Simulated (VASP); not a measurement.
# TePtS with vdW-DF2: from relaxation to properties, part 2 of 4

What structure does TePtS take at this level, and what are its properties? The cell is invented: it takes the structure of COD entry 9009116, Te2Pt (space group 164 there), with some of its atoms replaced by other elements, volume scaled by an estimate. It may not be a known or stable phase.

VASP 6.6.1, plane waves and PAW; the level of theory is named at each step.

Still holding for the runs below: The k-mesh is coarse for a metal.

So far. Step 2 (Rough relaxation of the start cell): It ends with a largest force of 0.008 eV/Å and a pressure of 0.07 GPa. The relaxed cell has a = 3.972, c = 5.378 Å (conventional setting).

### Step 3. Relaxing cell and atoms (vdW-DF2)

Level of this step: vdW-DF2; plane waves and PAW (Pt, Te, S); invented cell (VASP).

Properties are meant for the cell that this level of theory prefers, so cell and atoms are relaxed first (ISIF = 3) until forces and stress are small; EDIFFG sets the threshold.

File INCAR:

```
SYSTEM = TePtS
PREC = Accurate
ENCUT = 400
EDIFF = 1E-06
NELM = 100
ISMEAR = 0
SIGMA = 0.05
LREAL = .FALSE.
ALGO = Normal
GGA = ML
AGGAC = 0
LUSE_VDW = .TRUE.
ZAB_VDW = -1.8867
LASPH = .TRUE.
NBANDS = 17
LORBIT = 11
LWAVE = .FALSE.
LCHARG = .FALSE.
IBRION = 2
NSW = 60
ISIF = 3
EDIFFG = -0.01
```

File POSCAR:

```
TePtS
1.0
    3.9720707333      0.0000000000      0.0000000000
   -1.9860353667      3.4399136182      0.0000000000
    0.0000000000      0.0000000000      5.3780633459
Pt Te S
1 1 1
Direct
    0.0000000000      0.0000000000      0.0138872179
    0.6666666700      0.3333333300      0.7419931656
    0.3333333300      0.6666666700      0.2441196165
```

File KPOINTS:

```
Automatic mesh
0
Gamma
6 6 4
0 0 0
```

Potentials, in the order of the species: Pt, Te and S (PBE family, release 64).

On the command line:

```console
$ mpirun -np 1 vasp_std
```

The log of the run:

```text
[banner, memory and clock lines left out]
running    1 mpi-ranks, on    1 nodes
 distrk:  each k-point on    1 cores,    1 groups
 distr:  one band on    1 cores,    1 groups

 POSCAR found type information on POSCAR PtTeS
 POSCAR found :  3 types and       3 ions
 [... a notice as in an earlier step ...]

 [... a notice as in an earlier step ...]

 LDA part: xc-table for (Slater+PW92), standard interpolation
 POSCAR, INCAR and KPOINTS ok, starting setup
 FFT: planning ... GRIDC
 FFT: planning ... GRID_SOFT
 FFT: planning ... GRID
 WAVECAR not read
 entering main loop
       N       E                     dE             d eps       ncg     rms          rms(c)
DAV:   1     0.100260428371E+03    0.10026E+03   -0.83490E+03   824   0.892E+02
DAV:   2    -0.344456656427E+01   -0.10370E+03   -0.10057E+03  1059   0.186E+02
DAV:   3    -0.789605884914E+01   -0.44515E+01   -0.44200E+01   961   0.411E+01
DAV:   4    -0.795355621260E+01   -0.57497E-01   -0.57482E-01  1277   0.515E+00
DAV:   5    -0.795402053855E+01   -0.46433E-03   -0.46432E-03  1046   0.347E-01    0.109E+01
DAV:   6    -0.718535000221E+01    0.76867E+00   -0.64633E+00   887   0.230E+01    0.887E+00
DAV:   7    -0.685153229273E+01    0.33382E+00   -0.15078E+00   857   0.113E+01    0.376E+00
DAV:   8    -0.685312555610E+01   -0.15933E-02   -0.12359E-01  1015   0.231E+00    0.157E+00
DAV:   9    -0.685343918681E+01   -0.31363E-03   -0.17527E-02  1098   0.110E+00    0.421E-01
DAV:  10    -0.685395192495E+01   -0.51274E-03   -0.22328E-03   915   0.336E-01    0.225E-01
DAV:  11    -0.685408678087E+01   -0.13486E-03   -0.41219E-04   969   0.149E-01    0.454E-02
DAV:  12    -0.685409671394E+01   -0.99331E-05   -0.50245E-05  1089   0.521E-02    0.206E-02
DAV:  13    -0.685409924459E+01   -0.25307E-05   -0.13678E-05   914   0.295E-02    0.921E-03
DAV:  14    -0.685409914421E+01    0.10039E-06   -0.10097E-06   553   0.680E-03
   1 F= -.68540991E+01 E0= -.68536562E+01  d E =-.685410E+01
 curvature:   0.00 expect dE= 0.000E+00 dE for cont linesearch  0.000E+00
 trial: gam= 0.00000 g(F)=  0.101E-03 g(S)=  0.701E-03 ort = 0.000E+00 (trialstep = 0.100E+01)
 search vector abs. value=  0.803E-03
 bond charge predicted
       N       E                     dE             d eps       ncg     rms          rms(c)
DAV:   1    -0.685819720849E+01   -0.40980E-02   -0.77457E-02   829   0.209E+00    0.378E-01
DAV:   2    -0.685570515141E+01    0.24921E-02   -0.20011E-02   842   0.129E+00    0.295E-01
DAV:   3    -0.685461603651E+01    0.10891E-02   -0.28650E-03   856   0.500E-01    0.857E-02
DAV:   4    -0.685446547926E+01    0.15056E-03   -0.68381E-04   938   0.136E-01    0.466E-02
DAV:   5    -0.685446053910E+01    0.49402E-05   -0.28942E-05  1021   0.380E-02    0.431E-02
DAV:   6    -0.685445821644E+01    0.23227E-05   -0.47654E-06   975   0.161E-02    0.117E-02
DAV:   7    -0.685445757005E+01    0.64639E-06   -0.86259E-07   595   0.620E-03
   2 F= -.68544576E+01 E0= -.68540251E+01  d E =-.358426E-03
[... from here on, the cycles between the ionic steps are left out ...]
   3 F= -.68544600E+01 E0= -.68540269E+01  d E =-.360877E-03
   4 F= -.68547629E+01 E0= -.68543524E+01  d E =-.302832E-03
   5 F= -.68547841E+01 E0= -.68543792E+01  d E =-.324078E-03
   6 F= -.68547856E+01 E0= -.68543824E+01  d E =-.325553E-03
   7 F= -.68548419E+01 E0= -.68544453E+01  d E =-.563148E-04
   8 F= -.68549382E+01 E0= -.68545558E+01  d E =-.152584E-03
   9 F= -.68549694E+01 E0= -.68545896E+01  d E =-.312181E-04
  10 F= -.68549694E+01 E0= -.68545894E+01  d E =-.312578E-04
  11 F= -.68549695E+01 E0= -.68545893E+01  d E =-.313432E-04
 curvature:  -0.73 expect dE=-0.129E-04 dE for cont linesearch -0.276E-06
 ZBRENT: bisectioning
 opt :   0.4253  next Energy=    -6.854974 (dE=-0.361E-04)
 bond charge predicted
       N       E                     dE             d eps       ncg     rms          rms(c)
DAV:   1    -0.685506655196E+01   -0.96430E-04   -0.20259E-03   817   0.352E-01    0.646E-02
DAV:   2    -0.685499337154E+01    0.73180E-04   -0.59079E-04   860   0.222E-01    0.472E-02
DAV:   3    -0.685496363462E+01    0.29737E-04   -0.76411E-05   820   0.816E-02    0.132E-02
DAV:   4    -0.685496037697E+01    0.32577E-05   -0.18122E-05   919   0.219E-02    0.726E-03
DAV:   5    -0.685496078586E+01   -0.40889E-06   -0.67814E-07   469   0.598E-03
  12 F= -.68549608E+01 E0= -.68545795E+01  d E =-.226281E-04
 curvature: -12.51 expect dE=-0.242E-03 dE for cont linesearch -0.192E-03
 trial: gam=-0.20069 g(F)=  0.450E-05 g(S)=  0.148E-04 ort = 0.404E-04 (trialstep = 0.898E+00)
 search vector abs. value=  0.739E-05
 reached required accuracy - stopping structural energy minimisation
```

Elapsed: 6.3 min, on 1 MPI rank of AMD EPYC 7R43, shared host; peak memory 0.35 GiB.

From OUTCAR (step 3):

```text
  LATTYP: Found a hexagonal cell.
 ALAT       =     3.9720707333
 C/A-ratio  =     1.3539696816

The static configuration has the point symmetry C_3v.

 Found     24 irreducible k-points:

   k-points           NKPTS =     24   k-points in BZ     NKDIM =     24   number of bands    NBANDS=     17

   dimension x,y,z NGX =    28 NGY =   28 NGZ =   36
   dimension x,y,z NGXF=    56 NGYF=   56 NGZF=   72

   ENCUT  =  400.0 eV  29.40 Ry    5.42 a.u.   6.48  6.48  8.77*2*pi/ulx,y,z

   NELECT =      22.0000    total number of electrons

 E-fermi :   6.0976

 k-point     1 :       0.0000    0.0000    0.0000
  band No.  band energies     occupation
    ...
      6       2.9369      2.00000
      7       2.9369      2.00000
      8       3.9125      2.00000
      9       5.3458      2.00000
     10       5.3458      2.00000
     11       6.4897      0.00000
     12       7.4628      0.00000
     13       7.4628      0.00000
     14       9.3584      0.00000
     15      10.7146      0.00000
    ...

 k-point     2 :       0.1667   -0.0000    0.0000
  band No.  band energies     occupation
    ...
      7       2.8083      2.00000
      8       3.5324      2.00000
      9       4.6372      2.00000
     10       5.0614      2.00000
     11       5.8024      2.00000
     12       7.2995      0.00000
     13       7.5279      0.00000
     14      10.3367      0.00000
     15      11.5438      0.00000
     16      12.9451      0.00000
    ...

Total vdW correction in eV:      3.4978224

  Total        0.0142791      0.0142791      0.0226585     -0.0000000     -0.0000000     -0.0000000
  in kB        0.3098022      0.3098021      0.4916039     -0.0000000     -0.0000000     -0.0000000
  external PRESSURE =       0.3704028 kB  Pullay stress =       0.0000000 kB

  energy-cutoff  :      400.00
  volume of cell :       73.85
      direct lattice vectors                 reciprocal lattice vectors
     3.964111503  0.000000000  0.000000000     0.252263338  0.145644329  0.000000000
    -1.982055752  3.433020726 -0.000000000    -0.000000000  0.291288658  0.000000000
    -0.000000000 -0.000000000  5.426301096    -0.000000000  0.000000000  0.184287599

 POSITION                                       TOTAL-FORCE (eV/Angst)
 -----------------------------------------------------------------------------------
     -0.00000     -0.00000      0.07518         0.000000      0.000000     -0.006952
      1.98206      1.14434      4.02949        -0.000000     -0.000000      0.006701
     -0.00000      2.28868      1.32163        -0.000000     -0.000000      0.000251
 -----------------------------------------------------------------------------------
    total drift:                                0.000005      0.000000     -0.000330

  FREE ENERGIE OF THE ION-ELECTRON SYSTEM (eV)
  ---------------------------------------------------
  free  energy   TOTEN  =        -6.8549607859 eV

  energy  without entropy=       -6.8541981975  energy(sigma->0) =       -6.85457949

Total vdW correction in eV:      3.4978239

 total charge
# of ion       s       p       d       tot
------------------------------------------
    1        0.636   0.514   7.986   9.136
    2        1.436   1.835   0.054   3.325
    3        1.381   2.256   0.000   3.637
--------------------------------------------------
tot          3.453   4.605   8.040  16.098

[... 2 parts as in an earlier step ...]

[... 7 further parts left out ...]
```

Step by step:

```
step  energy less that of the first step (eV)  largest force (eV/Å)  pressure (GPa)  volume (Å³)
   1                                   0.0000                0.0327            0.18        73.48
   2                                  -0.0004                0.0267           -0.16        73.78
   3                                  -0.0004                0.0222           -0.14        73.76
   4                                  -0.0007                0.0208           -0.01        73.70
   5                                  -0.0007                0.0245           -0.01        73.69
   6                                  -0.0007                0.0261            0.02        73.68
   7                                  -0.0007                0.0188            0.04        73.71
   8                                  -0.0008                0.0062            0.07        73.79
   9                                  -0.0009                0.0119           -0.03        73.93
  10                                  -0.0009                0.0110           -0.03        73.91
  11                                  -0.0009                0.0105           -0.03        73.90
  12                                  -0.0009                0.0070            0.04        73.85
```

```
conventional cell, symmetrised  before  after  change
                         a (Å)   3.972  3.964  -0.2 %
                         b (Å)   3.972  3.964  -0.2 %
                         c (Å)   5.378  5.426  +0.9 %
              volume (Å³/atom)   24.49  24.62  +0.5 %
```

Final coordinates:

```
Pt Te S
1.0
     3.96411    0.00000    0.00000
    -1.98206    3.43302    0.00000
     0.00000    0.00000    5.42630
Pt Te S
1 1 1
Direct
  0.00000 0.00000 0.01385
  0.66667 0.33333 0.74259
  0.33333 0.66667 0.24356
```

Numbers from this step:

| Item | Value |
| --- | --- |
| irreducible k-points | 24 |
| free energy (TOTEN) | -6.855 eV |
| energy at zero smearing | -6.855 eV |
| Fermi energy | 6.098 eV |
| pressure | 0.03704 GPa |
| SCF cycles over all ionic steps | 67 |

It ends with a largest force of 0.007 eV/Å and a pressure of 0.04 GPa.

### Step 4. Single point with fields (vdW-DF2)

A single point on the relaxed cell gives a clean self-consistent state, with density, ELF and potential written out.

Edit INCAR of step 3 so:

```diff
@@ -17,6 +17,5 @@
 LWAVE = .FALSE.
-LCHARG = .FALSE.
-IBRION = 2
-NSW = 60
-ISIF = 3
-EDIFFG = -0.01
+LCHARG = .TRUE.
+ISIF = 2
+LELF = .TRUE.
+LVHAR = .TRUE.
```

File POSCAR:

```
TePtS
1.0
    3.9641115032      0.0000000000      0.0000000000
   -1.9820557517      3.4330207260      0.0000000000
    0.0000000000      0.0000000000      5.4263010959
Pt Te S
1 1 1
Direct
    0.0000000000      0.0000000000      0.0138542171
    0.6666666700      0.3333333300      0.7425855919
    0.3333333300      0.6666666700      0.2435601910
```

KPOINTS is that of step 3.

On the command line:

```console
$ mpirun -np 1 vasp_std
```

The log of the run:

```text
[... set-up lines as in an earlier step ...]
 entering main loop
       N       E                     dE             d eps       ncg     rms          rms(c)
DAV:   1     0.999521361741E+02    0.99952E+02   -0.82322E+03   824   0.885E+02
DAV:   2    -0.365151271177E+01   -0.10360E+03   -0.10057E+03  1024   0.186E+02
DAV:   3    -0.791136153356E+01   -0.42598E+01   -0.42385E+01  1016   0.407E+01
DAV:   4    -0.796258219874E+01   -0.51221E-01   -0.51208E-01  1299   0.475E+00
DAV:   5    -0.796289481722E+01   -0.31262E-03   -0.31258E-03  1047   0.294E-01    0.109E+01
DAV:   6    -0.718320221514E+01    0.77969E+00   -0.64170E+00   896   0.231E+01    0.882E+00
DAV:   7    -0.685266422627E+01    0.33054E+00   -0.15117E+00   871   0.113E+01    0.374E+00
DAV:   8    -0.685412796361E+01   -0.14637E-02   -0.12407E-01  1034   0.231E+00    0.157E+00
DAV:   9    -0.685446278664E+01   -0.33482E-03   -0.17978E-02  1108   0.110E+00    0.423E-01
DAV:  10    -0.685497976668E+01   -0.51698E-03   -0.23039E-03   907   0.344E-01    0.234E-01
DAV:  11    -0.685512192025E+01   -0.14215E-03   -0.45258E-04   987   0.156E-01    0.456E-02
DAV:  12    -0.685513050148E+01   -0.85812E-05   -0.52427E-05  1074   0.513E-02    0.215E-02
DAV:  13    -0.685513317409E+01   -0.26726E-05   -0.13977E-05   921   0.298E-02    0.890E-03
DAV:  14    -0.685513310427E+01    0.69816E-07   -0.10570E-06   553   0.707E-03
   1 F= -.68551331E+01 E0= -.68547517E+01  d E =-.762722E-03
```

Wall time 69 s (1 MPI rank); peak memory 0.33 GiB.

Parts of OUTCAR (step 4):

```text
  LATTYP: Found a hexagonal cell.
 ALAT       =     3.9641115032
 C/A-ratio  =     1.3688568274

The static configuration has the point symmetry C_3v.

 Found     24 irreducible k-points:

   ENCUT  =  400.0 eV  29.40 Ry    5.42 a.u.   6.46  6.46  8.85*2*pi/ulx,y,z

   NELECT =      22.0000    total number of electrons

 E-fermi :   6.0976

 k-point     1 :       0.0000    0.0000    0.0000
  band No.  band energies     occupation
    ...
      6       2.9370      2.00000
      7       2.9370      2.00000
      8       3.9126      2.00000
      9       5.3459      2.00000
     10       5.3459      2.00000
     11       6.4897      0.00000
     12       7.4627      0.00000
     13       7.4627      0.00000
     14       9.3585      0.00000
     15      10.7147      0.00000
    ...

 k-point     2 :       0.1667   -0.0000    0.0000
  band No.  band energies     occupation
    ...
      7       2.8083      2.00000
      8       3.5325      2.00000
      9       4.6373      2.00000
     10       5.0614      2.00000
     11       5.8024      2.00000
     12       7.2994      0.00000
     13       7.5278      0.00000
     14      10.3367      0.00000
     15      11.5439      0.00000
     16      12.9452      0.00000
    ...

Total vdW correction in eV:      3.4978204

  Total        0.0154171      0.0154171      0.0270504     -0.0000000      0.0000000      0.0000000
  in kB        0.3344926      0.3344925      0.5868924     -0.0000000      0.0000000      0.0000000
  external PRESSURE =       0.4186258 kB  Pullay stress =       0.0000000 kB

  energy-cutoff  :      400.00
  volume of cell :       73.85
      direct lattice vectors                 reciprocal lattice vectors
     3.964111503  0.000000000  0.000000000     0.252263338  0.145644329  0.000000000
    -1.982055752  3.433020726  0.000000000     0.000000000  0.291288658  0.000000000
     0.000000000  0.000000000  5.426301096     0.000000000  0.000000000  0.184287599

 POSITION                                       TOTAL-FORCE (eV/Angst)
 -----------------------------------------------------------------------------------
      0.00000      0.00000      0.07518         0.000000     -0.000000     -0.006612
      1.98206      1.14434      4.02949         0.000000      0.000000      0.006622
     -0.00000      2.28868      1.32163        -0.000000     -0.000000     -0.000010
 -----------------------------------------------------------------------------------
    total drift:                                0.000005      0.000000     -0.000309

  FREE ENERGIE OF THE ION-ELECTRON SYSTEM (eV)
  ---------------------------------------------------
  free  energy   TOTEN  =        -6.8551331043 eV

  energy  without entropy=       -6.8543703824  energy(sigma->0) =       -6.85475174

Total vdW correction in eV:      3.4978097

[... 4 parts as in an earlier step ...]

[... 7 further parts left out ...]
```

This step gave:

| Quantity | Value |
| --- | --- |
| SCF cycles | 14 |
| pressure | 0.04186 GPa |

Valence electrons inside each PAW sphere by angular momentum. Sphere charges, by row:

| atom | s (e) | p (e) | d (e) | tot (e) |
| --- | --- | --- | --- | --- |
| Pt1 | 0.636 | 0.514 | 7.986 | 9.136 |
| Te2 | 1.436 | 1.835 | 0.054 | 3.325 |
| S3 | 1.381 | 2.256 | 0 | 3.637 |

ELF in the ac plane at fractional y = 0.000, with atoms of Pt within 0.2 Å of it. It is the smooth field of the valence electrons, not physical close to the nuclei.

Ten even steps from '_' (0.00) to '@' (0.76), each cell a mean:
```
____::====--::::::--====..__
::::--====++======++====--::
++======++########**++====++
======++**%%%%%%%%##**======
------==##%%@@@@@@%%**==----
::::::==**%%@@@@@@%%**--::::
__....--++%%@@@@@@##++::..__
______::==**######++--..____
________..::------::..______
__________........__________
________....::::::..________
______..::==++++++--::..____
......::==**######++--......
----::::==##%%%%##**==::::--
++==----==**##%%##**==----==
====------++******==----====
....--------======------::..
____..==--::::::::::----..__
____..==--::......--==--____
```
Columns run along a (4.0 Å), rows up along c (5.4 Å). Atoms in or near the plane, at fractional coordinates: Pt at (0.00, 0.01).

Valence density in the ac plane at fractional y = 0.000, with atoms of Pt within 0.2 Å of it. It is the smooth field of the valence electrons, not physical close to the nuclei.

Ten even steps from '_' (0.0 e/Å³) to '@' (3.6 e/Å³), each cell a mean:
```
%%**==::..__________..::++##
++==--..____________....--++
::::..________________....::
....______________________..
____________________________
____________________________
____________________________
____________________________
____________________________
____________________________
____________________________
____________________________
____________________________
____________________________
....______________________..
--::..________________..::--
**++--..______________..--++
%%##==::..__________..--++##
@@%%++::..__________..--**%%
```
Columns run along a (4.0 Å), rows up along c (5.4 Å). Atoms in or near the plane, at fractional coordinates: Pt at (0.00, 0.01).

Electrostatic potential energy in the ac plane at fractional y = 0.000, with atoms of Pt within 0.2 Å of it. With pseudopotentials it is smooth inside the atoms' cores, unlike the true potential.

Ten even steps from '0' (-61 eV) to '9' (4 eV), each cell a mean:
```
00268999998510
12579999998732
56899988899876
88999888889998
99999888889999
99999888889999
99999988899999
99999999999999
99999999999999
99999999999999
99999999999999
99999999999999
99999999999999
99999999999999
88999999999998
45789999999865
12479999998631
00268999998410
00158999998400
```
Columns run along a (4.0 Å; values clipped at the 3rd and 97th percentile), rows up along c (5.4 Å). Atoms in or near the plane, at fractional coordinates: Pt at (0.00, 0.01).

In this run the pressure is 0.04 GPa, small enough to go on.

[end of part 2 of 4]

[Lines on the potential files, build, host, timing and source positions are cut from VASP's logs without a mark.]

[Logs are printed without paths, hosts, clocks, repeated set-up lines and the standing remarks that a program may print on its own settings, such as how far it seeks lower states.]

[Hosts, paths, dates, database ids (printed as entryN), source tags and the programs' standing remarks are cut or masked in the printed files.]

[A measured line is paired with the nearest computed mode of its activity, which favours agreement.]

[In band tables of VASP the shares of atoms and orbitals are scaled to a sum of 1 inside the atoms' spheres.]
